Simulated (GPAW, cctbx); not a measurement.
# By hand: from a DFT structure factor to an extinction distance in MgZn3O4

MgZn3O4, Pm-3m (no. 221), a = 4.3115 Å, b = 4.3115 Å, c = 4.3115 Å, α = 90.00°, β = 90.00°, γ = 90.00°.

| atom | mult. | x | y | z |
| --- | --- | --- | --- | --- |
| Zn1 | 3 | 0 | 0 | 1/2 |
| Mg1 | 1 | 1/2 | 1/2 | 1/2 |
| O1 | 3 | 1/2 | 0 | 1/2 |
| O2 | 1 | 0 | 0 | 0 |

The cell is our own: ordered rocksalt alloy in the eight-atom cube, 3 of 4 Mg sites given to Zn.

A DFT run (GPAW, PBE, 600 eV, 5×5×5 k-points, Fermi–Dirac width 0.02 eV) gives the static X-ray structure factor of 010 as 17.082 e for the conventional cell; superposed free atoms give 17.213 e. **Problem.** Find the Fourier component V of the crystal potential and the two-beam extinction distance at 300 kV in both cases.

## 1. Geometry

The cell volume is Ω = 80.15 Å³ and d(010) = 4.3115 Å, so g = 1/d = 0.2319 Å⁻¹.

## 2. The nuclei

Electrons feel nuclei as well as electrons, so the nuclear charges are summed with the same phases.

Phase sums Σ exp(2πi h·x), turned so that the total is real and positive: Zn +1.000, Mg -1.000, O 0.000. Then F_Z = 30 × (+1.000) + 12 × (-1.000) + 8 × (0.000) = 18.00 e. The electron term has the same sign for this reflection.

## 3. Mott–Bethe

Poisson's equation, term by term, gives V = (e/4πε₀)(F_Z − F)/(πΩg²), with e/4πε₀ = 14.3996 V Å.

The prefactor is 14.3996 × 4.3115²/(π × 80.15) = 1.06310 V per electron. Free atoms: (18.00 − 17.213) × 1.06310 = 0.837 V. Crystal: (18.00 − 17.082) × 1.06310 = 0.976 V. F changes by -0.76 % and V by +16.6 %: the same 0.13 e is measured against F_Z − F = 0.8 e in place of F = 17.2 e.

## 4. Extinction distance

In the two-beam case ξ = 1/(λU) with U = 2γm₀eV/h², that is ξ = 150.41 V Å²/(γλV).

At 300 kV, λ = 0.01969 Å and γ = 1.5871. Free atoms: ξ = 5754 Å. Crystal: ξ = 4933 Å. The thickness fringes go as sin²(πt/ξ), so the two patterns slip by a quarter of a period when t|1/ξ₁ − 1/ξ₀| = 1/4, at t ≈ 864 nm, thicker than usual samples. Thermal motion, absorption and many-beam coupling, left out here, change a real pattern.

## 5. Answer

V(010) is 0.98 V against 0.84 V, and ξ is 4933 against 5754 Å. Limits: static atoms, two beams.

Wall times of the underlying runs (MgZn3O4), on shared hosts:

| program | run | level | atoms | k-mesh | cutoff | hardware | wall time |
| --- | --- | --- | --- | --- | --- | --- | --- |
| GPAW | relaxation | PBE | 8 | 5×5×5 | 900 eV | 4 MPI ranks of Arm Neoverse V2 | 30 s |
| GPAW | SCF and density | PBE | 8 | 5×5×5 | 600 eV | 4 MPI ranks of Arm Neoverse V2 | 21 s |
| cctbx | structure factors | – | – | – | – | 1 thread of Arm Neoverse V2 | 0.27 s |

Each time is that of one step. Some steps read the files of earlier runs, which need not all be listed here.
